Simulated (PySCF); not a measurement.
Gas-phase reaction: 4 GaH₂Cl ⇌ Ga₂H₆ + 2 GaH + 4 Cl

Energies from PySCF, thermal terms from the rigid-rotor harmonic-oscillator model, ideal gas at 1 bar. † marks an energy on the PBE0/def2-TZVP geometry and frequencies; other levels use their own. Open shells (unrestricted): Cl (multiplicity 2, electronic degeneracy 6); the rest are closed-shell singlets. Spin-orbit splitting is ignored; it lowers the true energy and changes the entropy of Cl. B3LYP is the form with VWN-RPA correlation. Ga: all electrons, no relativistic terms. GaH₂Cl, Ga₂H₆, GaH: computed as isolated molecules; such fragments, hydroxides, amides, oligomers or adducts are transient or little studied in the gas. The harmonic model lacks anharmonicity and excited electronic states, which grow with temperature; levels with a mode under 35 cm⁻¹ are left out.

ΔH° and ΔS° at 298 K: B3LYP/def2-TZVP† 1299 kJ, 311 J/K; M06-2X/def2-TZVP† 1396 kJ, 311 J/K; PBE0/def2-QZVP† 1372 kJ, 311 J/K; PBE0/def2-TZVP 1371 kJ, 311 J/K; ωB97X-V/def2-TZVP† 1392 kJ, 311 J/K.

Task: With the heat capacities included, give log10 K (1 bar) at 500, 800, 1000, 1200, 1400 K from B3LYP/def2-TZVP†, M06-2X/def2-TZVP†, PBE0/def2-QZVP†, PBE0/def2-TZVP, ωB97X-V/def2-TZVP†.

Result: 
| T (K) | B3LYP/def2-TZVP† | M06-2X/def2-TZVP† | PBE0/def2-QZVP† | PBE0/def2-TZVP | ωB97X-V/def2-TZVP† |
|---|---|---|---|---|---|
| 500 | -119.4 | -129.5 | -127.0 | -126.9 | -129.0 |
| 800 | -68.3 | -74.6 | -73.1 | -73.0 | -74.3 |
| 1000 | -51.2 | -56.3 | -55.0 | -55.0 | -56.1 |
| 1200 | -39.8 | -44.0 | -43.0 | -43.0 | -43.8 |
| 1400 | -31.7 | -35.3 | -34.4 | -34.4 | -35.1 |
